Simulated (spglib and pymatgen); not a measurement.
Simulated powder pattern, Cu Kα1, λ = 1.54056 Å (kinematic, ideal powder, no thermal factors, no anomalous dispersion; the 14 strongest lines at most, above 1 %, up to 2θ = 90°):

```tsv
2θ (°)	I/Imax (%)
30.98	13
35.40	100
36.11	17
36.54	54
37.92	30
39.12	34
39.25	17
43.67	38
45.09	24
56.11	11
59.18	16
64.58	16
73.68	9.6
74.82	11
```

Pick the candidate that matches the pattern.
(A) Tb(NiGe)2, I4/mmm (No. 139), a = b = 4.0463 Å, c = 9.7019 Å, α = β = γ = 90.00°
(B) TbGaI, P-3m1 (No. 164), a = b = 4.1842 Å, c = 11.6625 Å, α = β = 90.00°, γ = 120.00°
(C) TbNiAs, P-6m2 (No. 187), a = b = 4.0151 Å, c = 3.9315 Å, α = β = 90.00°, γ = 120.00°
(D) TbGa4Ni, Cmcm (No. 63), a = 4.1424 Å, b = 15.2598 Å, c = 6.5514 Å, α = β = γ = 90.00°

D, TbGa4Ni, Cmcm (No. 63), a = 4.1424 Å, b = 15.2598 Å, c = 6.5514 Å, α = β = γ = 90.00°

Other candidates: Tb(NiGe)2, DFT-relaxed, Materials Project mp-3329; TbNiAs, DFT-relaxed, Materials Project mp-1206716; TbGaI, DFT-relaxed, Materials Project mp-1025099.

Structure: Materials Project mp-1102206, relaxed with DFT. Analysis: spglib and pymatgen, 0.01 Å.
